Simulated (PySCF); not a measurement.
Gas-phase reaction: 2 BH + BCl₂NH₂ → H₂BNH₂ + 2 BCl

Method: PySCF energies plus ideal-gas RRHO corrections (1 bar). † marks an energy on the PBE0/def2-TZVP geometry and frequencies; other levels use their own. CCSD(T) freezes the core. All species are closed-shell singlets. BCl₂NH₂, H₂BNH₂: computed as isolated molecules; such fragments, hydroxides, amides, oligomers or adducts are transient or little studied in the gas. CCSD(T) isn't extrapolated to the basis-set limit; its ΔH°(298 K) is -202.9 kJ in def2-SVP and -194.7 kJ in def2-TZVPP. The harmonic model lacks anharmonicity and excited electronic states, which grow with temperature; levels with a mode under 35 cm⁻¹ are left out. Internal rotation in BCl₂NH₂ is treated as a harmonic vibration of one conformer, which makes the entropy rough.

| level | ΔE electronic, kJ | ΔH°(298 K), kJ | ΔS°(298 K), J/K | ΔG°(600 K), kJ |
|---|---|---|---|---|
| CCSD(T)/def2-SVP† | -219 | -203 | 17 | -211 |
| M06-2X/def2-TZVP† | -217 | -201 | 17 | -209 |
| PBE/def2-SVP | -246 | -231 | 16 | -239 |
| PBE0/def2-QZVP† | -230 | -215 | 17 | -223 |
| PBE0/def2-SVP† | -226 | -210 | 17 | -219 |
| PBE0/def2-TZVP | -230 | -214 | 17 | -223 |
| LDA/def2-TZVP† | -255 | -239 | 17 | -248 |
| ωB97X-V/def2-TZVP† | -213 | -197 | 17 | -206 |
ΔH° is lowest at LDA/def2-TZVP† and highest at ωB97X-V/def2-TZVP†. No reference value is set beside these.
